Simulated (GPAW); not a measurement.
**Whose spectrum is this?**

Method: GPAW, PBE, RPA, without spin-orbit coupling, line width 0.12 eV (Lorentzian); metals get a typed carrier damping. The response is along the first axis of the cell.

```tsv
E (eV)	Im ε
0.00	0.00
0.50	0.07
1.00	0.16
1.50	0.36
2.00	1.19
2.50	4.13
3.00	8.57
3.50	9.66
4.00	12.17
4.50	28.58
5.00	10.99
5.50	13.79
6.00	7.98
6.50	5.46
7.00	4.70
7.50	3.52
8.00	2.60
8.50	2.36
9.00	1.71
9.50	2.18
10.00	1.57
```

To which candidate does it belong?
A. BP (F-43m)
B. GaP (F-43m)
C. GaN (F-43m)

B. GaP (F-43m): ε∞ = 9.73 along the first axis, strongest peak along the first axis at 4.47 eV. The others: GaN (F-43m), ε∞ = 5.74 along the first axis, strongest peak along the first axis at 6.72 eV; BP (F-43m), ε∞ = 8.94 along the first axis, strongest peak along the first axis at 5.78 eV.

Measured cost of this study's runs, whether or not they are used above (GPAW, PBE, 2 atoms, cutoff 550 eV), on shared hosts:

| run | formula | k-mesh | local-field cutoff | hardware | runs | wall time |
| --- | --- | --- | --- | --- | --- | --- |
| SCF | GaP | 8×8×8 | – | 1 thread of Arm Neoverse V1 | 9 | 6.3 to 13 s each |
| states at fixed density | GaP | 11×11×11 | – | 1 thread of Arm Neoverse V1 | 9 | 41 s to 1.8 min each |
| dielectric function | GaP | 11×11×11 | 50 eV | 1 thread of Arm Neoverse V1 | 1 | 5.2 s |
| SCF | GaN | 9×9×9 | – | 1 thread of Arm Neoverse V1 | 9 | 6.1 to 7.3 s each |
| states at fixed density | GaN | 14×14×14 | – | 1 thread of Arm Neoverse V1 | 9 | 30 to 35 s each |
| dielectric function | GaN | 14×14×14 | 50 eV | 1 thread of Arm Neoverse V1 | 1 | 6 s |
| SCF | BP | 9×9×9 | – | 1 thread of Arm Neoverse V2 | 9 | 4.1 to 4.3 s each |
| states at fixed density | BP | 14×14×14 | – | 1 thread of Arm Neoverse V2 | 9 | 24 to 28 s each |
| dielectric function | BP | 14×14×14 | 50 eV | 1 thread of Arm Neoverse V2 | 1 | 3.9 s |

Each time is that of one step. Some steps read the files of earlier runs, which need not all be listed here.

[Logs are printed without paths, hosts, clocks, repeated set-up lines and the standing remarks that a program may print on its own settings, such as how far it seeks lower states.]
